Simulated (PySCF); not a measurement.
Gas-phase reaction: Si2O2 + 4 Cl = 2 SiCl + 2 ClO

Method: PySCF energies plus ideal-gas RRHO corrections (1 bar). † marks an energy on the PBE0/def2-TZVP geometry and frequencies; other levels use their own. 6-31G* has spherical d functions here. Open shells (unrestricted): Cl (multiplicity 2), SiCl (multiplicity 2), ClO (multiplicity 2); the rest are closed-shell singlets. Spin-orbit splitting is ignored; it lowers the true energy and changes the entropy of Cl, SiCl, ClO. B3LYP is the form with VWN-RPA correlation. Si2O2: computed as isolated molecules; such fragments, hydroxides, amides, oligomers or adducts are transient or little studied in the gas.

```tsv
level	ΔH°(298 K), kJ
B3LYP/6-31G*	(withheld)
B3LYP/def2-TZVP†	(withheld)
BLYP/def2-TZVP†	332
PBE/def2-TZVP†	(withheld)
PBE0/def2-QZVP†	351
PBE0/def2-SVP†	371
r2SCAN/def2-TZVP†	345
ωB97X-V/def2-TZVP†	(withheld)
```

Question: Some entries are withheld; supply them.

Answer: 
- B3LYP/6-31G*, ΔH°(298 K), kJ: 400
- B3LYP/def2-TZVP†, ΔH°(298 K), kJ: 383
- PBE/def2-TZVP†, ΔH°(298 K), kJ: 282
- ωB97X-V/def2-TZVP†, ΔH°(298 K), kJ: 401
